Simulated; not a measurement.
Input (CCSD(T)/aug-cc-pVDZ):

Input for the program:
```yaml
crystal:
  periodic: [false, false, false]
  atoms:
    - {symbol: B, position_ang: [-0.00000000, -0.00000000, -0.81583074]}
    - {symbol: N, position_ang: [0.00000000, 0.00000000, 0.38359459]}
    - {symbol: H, position_ang: [0.00000000, 0.00000000, 1.39399155]}
basis:
  gaussian:
    orbitals: aug-cc-pVDZ
total_charge: 1
magnetization: {spin_polarized: false}
correlation: {method: ccsd_t, electrons: outside_noble_gas}
output: {forces: true}
```

End of the output:

```
integrals: 0.02 GiB planned
543 factors; integrals over basis functions are off by at most 1.0e-3 eV
mean field: 0.09 GiB planned
mean field evaluation 1: about -2143.9450 eV, gradient 7.3e1 eV
mean field evaluation 2: about -2143.9462 eV, gradient 7.3e1 eV
mean field evaluation 4: about -2155.7418 eV, gradient 4.9e0 eV
mean field evaluation 8: about -2155.8974 eV, gradient 1.4e-1 eV
mean field evaluation 16: about -2155.8673 eV, gradient 1.9e0 eV
mean field evaluation 32: about -2155.6041 eV, gradient 1.0e1 eV
mean field evaluation 64: about -2150.1380 eV, gradient 2.0e-1 eV
mean field -2155.89750903 eV, -79.2277721369 hartree, gradient 1.6e-6 eV, S^2 0.000000; 2 other end points of the search recorded, 0 dependent functions left out; unrestricted orbitals would lower it
mean field evaluation 96: about -2142.9801 eV, gradient 4.9e1 eV
mean field evaluation 128: about -2155.2522 eV, gradient 1.5e1 eV
mean field evaluation 160: about -2155.8975 eV, gradient 2.9e-4 eV
mean field evaluation 192: about -2157.4754 eV, gradient 1.5e-1 eV
unrestricted determinant -2157.47578170 eV, -79.2857725878 hartree, S^2 1.0361
2 core orbitals not correlated
reference -2155.89750903 eV, -79.2277721369 hartree; 4, 4 occupied and 49, 49 virtual orbitals, 543 factors
densities: 0.12 GiB planned
second order -6.32916229 eV of doubles, -0.00000000 eV of singles
coupled cluster: 0.10 GiB planned
cycle   1  -6.26041069 eV  change    6.9e-2 eV  update   7.5e-2
cycle   2  -6.46031017 eV  change   -2.0e-1 eV  update   2.6e-2
cycle   3  -6.53821887 eV  change   -7.8e-2 eV  update   1.5e-2
cycle   4  -6.53700364 eV  change    1.2e-3 eV  update   3.9e-3
cycle   5  -6.53889646 eV  change   -1.9e-3 eV  update   1.7e-3
cycle   6  -6.53999053 eV  change   -1.1e-3 eV  update   5.4e-4
cycle   7  -6.53986528 eV  change    1.3e-4 eV  update   2.5e-4
cycle   8  -6.53990870 eV  change   -4.3e-5 eV  update   8.9e-5
cycle   9  -6.53986770 eV  change    4.1e-5 eV  update   2.8e-5
cycle  10  -6.53984149 eV  change    2.6e-5 eV  update   1.1e-5
cycle  11  -6.53984134 eV  change    1.5e-7 eV  update   2.7e-6
cycle  12  -6.53983939 eV  change    2.0e-6 eV  update   9.4e-7
perturbative correction -0.27735666 eV, -0.0101926691 hartree
the calculation of the forces begins
Total energy: -2162.71470507 eV, -79.4782994707 hartree
Atom 0 at    -0.000000    -0.000000    -0.815831 Å, force     0.000000    -0.000000    -2.551178 eV/Å
Atom 1 at     0.000000     0.000000     0.383595 Å, force    -0.000000     0.000000     2.193073 eV/Å
Atom 2 at     0.000000     0.000000     1.393992 Å, force    -0.000000    -0.000000     0.358105 eV/Å
Dipole moment:    -0.000000     0.000000    -0.687827 e Å
```
